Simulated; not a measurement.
Converging the k-point mesh: SnHgF6 (R3, 8 atoms in the cell)

```yaml
crystal:
  lattice:
    - [2.62798, 1.51727, 5.12496]
    - [-2.62798, 1.51727, 5.12496]
    - [0.00000, -3.03453, 5.12496]
  atoms:
    - { symbol: Sn, position: [0.00325, 0.00325, 0.00325] }
    - { symbol: Hg, position: [0.50000, 0.50000, 0.50000] }
    - { symbol: F, position: [0.06900, 0.38652, 0.77194] }
    - { symbol: F, position: [0.93100, 0.61348, 0.22806] }
    - { symbol: F, position: [0.77194, 0.06900, 0.38652] }
    - { symbol: F, position: [0.22806, 0.93100, 0.61348] }
    - { symbol: F, position: [0.38652, 0.77194, 0.06900] }
    - { symbol: F, position: [0.61348, 0.22806, 0.93100] }
```

Method of the run: PBEsol, default PAW files made with PBE (plane waves).

Base settings: basis.ecutwfc = 420 eV; kpoints.mp_grid.grid = 6 6 6; hamiltonian.xc = pbesol; hamiltonian.pseudopotentials = {kind: paw} (the program's default PAW files); scf.occupations.method = fixed.

The second cell is the first with its lattice scaled by 0.98.

Only quantities that move along the ladder and can be compared are tabulated.

The count of work is k-points × plane waves × bands × iterations; it is no time. Core times come from one kind of shared machine, to one figure; runs under 30 s give none.

The starting cell comes from a database of computed structures (which also holds hypothetical and non-ambient phases and stackings), without a prior relaxation at this level. Its lattice was rescaled by up to half a per cent. One atom was moved a little off its site on purpose. In the base run, forces exceed 1 eV/Å.

| kpoints.mp_grid.grid | free energy less the last step's (meV/atom) | energy of the compressed cell less the first (meV/atom) | largest difference of a force vector from the last step's (eV/Å) | count of work / last | core time / last (rough) |
|---|---|---|---|---|---|
| 2 2 2 | 2.29 | 11.84 | 0.010 | 0.0058 | – |
| 3 3 3 | 0.02 | 11.57 | 0.001 | 0.0087 | – |
| 4 4 4 | 0.00 | 11.48 | 0.000 | 0.020 | – |
| 5 5 5 | -0.01 | 11.50 | 0.000 | 0.033 | – |
| 6 6 6 | -0.02 | 11.44 | 0.000 | 0.058 | – |
| 7 7 7 | -0.02 | 11.44 | 0.000 | 0.087 | – |
| 8 8 8 | 0.01 | 11.45 | 0.000 | 0.13 | 0.1 |
| 9 9 9 | 0.01 | 11.44 | 0.000 | 0.18 | 0.2 |
| 10 10 10 | 0.00 | 11.45 | 0.000 | 0.25 | 0.3 |
| 11 11 11 | 0.00 | 11.44 | 0.000 | 0.33 | 0.3 |
| 12 12 12 | 0.00 | 11.45 | 0.000 | 0.43 | 0.4 |
| 13 13 13 | 0.00 | 11.45 | 0.000 | 0.54 | 0.5 |
| 15 15 15 | 0.00 | 11.45 | 0.000 | 0.82 | 0.7 |
| 16 16 16 | 0.00 | 11.44 | 0.000 | 1.0 | 1 |

Coarsest kpoints.mp_grid.grid that holds the energy of the compressed cell less the first within 0.2 meV/atom of the last step, with all finer ones: 3 3 3, at 0.0087 of the last step's count of work; the step before is off by 0.40 meV/atom.

Coarsest kpoints.mp_grid.grid that holds the free energy within 0.5 meV/atom of the last step, with all finer ones: 3 3 3, at 0.0087 of the last step's count of work; the step before is off by 2.3 meV/atom.

Coarsest kpoints.mp_grid.grid that holds the forces within 0.005 eV/Å of the last step, with all finer ones: 3 3 3, at 0.0087 of the last step's count of work; the step before is off by 0.010 eV/Å.

The energy difference between the two cells stays within 1 meV/atom of the last step's from 2 2 2 on, the total only from 3 3 3 on: much of the error is common to both cells and cancels.

Keys are those of the program.
